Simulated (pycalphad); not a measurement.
CALPHAD calculation (pycalphad, COST 507 light-alloy database (1999)), 1 atm. The data set is of 1999 and partly superseded. Amounts are mole fractions of atoms.

Problem. Give the equilibrium state of Li-90.33Al (wt.%) at 527 °C.

Solution. FCC_A1, fraction 0.501, with 96.4 Al wt.%; ALLI, fraction 0.499, with 81.8 Al wt.%.

Database names, with the compositions (at.%) that they take in these runs: ALLI: Al 52-54 Li 46-48. FCC_A1 is fcc.
